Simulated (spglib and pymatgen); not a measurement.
This cell was written in a non-standard basis with a shifted origin.

```yaml
crystal:
  lattice:
    - [13.72925, 0.00000, 0.00000]
    - [6.86462, -3.96329, 3.99620]
    - [0.00000, -7.92659, 1.99810]
  atoms:
    - { symbol: Au, position: [0.35940, 0.73426, 0.68395] }
    - { symbol: Au, position: [0.91660, 0.28642, 0.24519] }
    - { symbol: Au, position: [0.19268, 0.39896, 0.35455] }
    - { symbol: Au, position: [0.69470, 0.23224, 0.68799] }
    - { symbol: Au, position: [0.08332, 0.62172, 0.57459] }
    - { symbol: Au, position: [0.58130, 0.78844, 0.24115] }
    - { symbol: Au, position: [0.13800, 0.01034, 0.96457] }
    - { symbol: Au, position: [0.63800, 0.01034, 0.46457] }
    - { symbol: Ca, position: [0.53818, 0.58114, 0.11055] }
    - { symbol: Ca, position: [0.10898, 0.32258, 0.05251] }
    - { symbol: Ca, position: [0.85478, 0.69374, 0.31019] }
    - { symbol: Ca, position: [0.42122, 0.32694, 0.61895] }
    - { symbol: Ca, position: [0.16702, 0.69810, 0.87663] }
    - { symbol: Ca, position: [0.73782, 0.43954, 0.81859] }
```

Q: Determine the space group and list the independent atoms.

A: Trigonal, point group -3, Pearson symbol hR14; the primitive cell holds 14 atoms. Sites, in one of the equivalent choices of origin:

Space group R-3, hexagonal axes (No. 148); a = b = 13.729 Å, c = 5.994 Å, α = β = 90.00°, γ = 120.00°

```
atom  site  symmetry       x       y       z
----  ----  --------  ------  ------  ------
Ca     18f         1  0.1627  0.2085  0.2375
Au     18f         1  0.2791  0.0562  0.2776
Au      3b       -3.  0.0000  0.0000  0.5000
Au      3a       -3.  0.0000  0.0000  0.0000
```

The structure is the DFT-relaxed one (GGA, GGA+U or r2SCAN) of Materials Project entry mp-12699. (spglib and pymatgen; tolerance 0.01 Å.)
